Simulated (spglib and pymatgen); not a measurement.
**Rb₃NaPbO₄ in P2₁/c**

Space group P2₁/c (No. 14); a = 11.173 Å, b = 6.780 Å, c = 11.292 Å, α = γ = 90.00°, β = 111.65°

```csv
atom,site,symmetry,x,y,z
Rb,4e,1,0.3189,0.1209,0.3929
Rb,4e,1,0.0337,0.8237,0.1717
Rb,4e,1,0.5442,0.1072,0.1879
Na,4e,1,0.1251,0.3806,0.1091
Pb,4e,1,0.7587,0.1426,0.0097
O,4e,1,0.4287,0.7382,0.0544
O,4e,1,0.8955,0.3735,0.0453
O,4e,1,0.7955,0.0058,0.1878
O,4e,1,0.2290,0.0755,0.1188
```

Question: Expand the sites to the full conventional cell.

Answer: 36 atoms, in fractional coordinates:

```
atom       x       y       z
----  ------  ------  ------
Rb    0.3189  0.1209  0.3929
Rb    0.3189  0.3791  0.8929
Rb    0.6811  0.6209  0.1071
Rb    0.6811  0.8791  0.6071
Rb    0.0337  0.6763  0.6717
Rb    0.0337  0.8237  0.1717
Rb    0.9663  0.1763  0.8283
Rb    0.9663  0.3237  0.3283
Rb    0.4558  0.6072  0.3121
Rb    0.4558  0.8928  0.8121
Rb    0.5442  0.1072  0.1879
Rb    0.5442  0.3928  0.6879
Na    0.1250  0.1194  0.6091
Na    0.1250  0.3806  0.1091
Na    0.8750  0.6194  0.8909
Na    0.8750  0.8806  0.3909
Pb    0.2413  0.6426  0.4903
Pb    0.2413  0.8574  0.9903
Pb    0.7587  0.1426  0.0097
Pb    0.7587  0.3574  0.5097
O     0.4287  0.7382  0.0544
O     0.4287  0.7618  0.5544
O     0.5713  0.2382  0.4456
O     0.5713  0.2618  0.9456
O     0.1045  0.6265  0.9547
O     0.1045  0.8735  0.4547
O     0.8955  0.1265  0.5453
O     0.8955  0.3735  0.0453
O     0.2045  0.5058  0.3122
O     0.2045  0.9942  0.8122
O     0.7955  0.0058  0.1878
O     0.7955  0.4942  0.6878
O     0.2290  0.0755  0.1188
O     0.2290  0.4245  0.6188
O     0.7710  0.5755  0.3812
O     0.7710  0.9245  0.8812
```

The structure is the DFT-relaxed one (GGA, GGA+U or r2SCAN) of Materials Project entry mp-554584. By spglib and pymatgen, symprec 0.01 Å.
